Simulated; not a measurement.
We look at the energy of one form of Sb over another. The value is E(A) − E(B), in meV per atom.

A: Sb (simple cubic, Pm-3m), 1 atom in the cell, strained: lattice held at the given values; this is a structure built by hand that this text hasn't matched to a measured one, k-point mesh 10×10×10 on the run's own vectors.
```
Sb
1.0
    3.11432     0.00000     0.00000
    0.00000     3.11432     0.00000
    0.00000     0.00000     3.11432
Sb
1
Direct
  0.00000   0.00000   0.00000
```

B: Sb (R-3m), 2 atoms in the cell, k-point mesh 10×10×10 on the run's own vectors.
```
CELL_PARAMETERS angstrom
     -2.16187     3.74447     0.00000
     -4.32374     0.00000     0.00000
     -2.16187     1.24816     3.68294
ATOMIC_POSITIONS crystal
  Sb 0.23603 0.23603 0.29192
  Sb 0.76397 0.76397 0.70808
```

All numbers come from an electronic-structure code, plane waves with PAW, its PAW set soft_1, cutoff 420 eV, 500 eV for r2SCAN. The structures are at rest with PBE+D3(BJ), within the held lattices; other levels are single points on them. Neutral cells; Fermi-Dirac smearing of at most 0.05 eV in the solids, energies taken to zero width. The lattices are those relaxed with PBE+D3(BJ) or held as stated, so at other levels the solids can be strained, which adds to the spread. A dispersion term (D3(BJ), or D4 for r2SCAN) was computed beside these levels and is taken off wherever the name lacks it. Space groups of crystals are read within 0.01 Å. Nuclei at rest; no vibrational terms. Spin-orbit coupling is left out.

Question: Estimate the value that r2SCAN returns for this input.

Answer: 35 meV/atom for A less B, so Sb (R-3m) (B) lies lower.

Question: List the value at the remaining levels and say how far they part.

Answer: 
| Functional | value (meV/atom) | less r2SCAN |
|---|---|---|
| PBE | 23 | -12 |
| PBE+D3(BJ) | 30 | -5 |
| r2SCAN+D4 | 37 | 2 |

The levels shown span 14 meV/atom, from PBE (23) to r2SCAN+D4 (37).
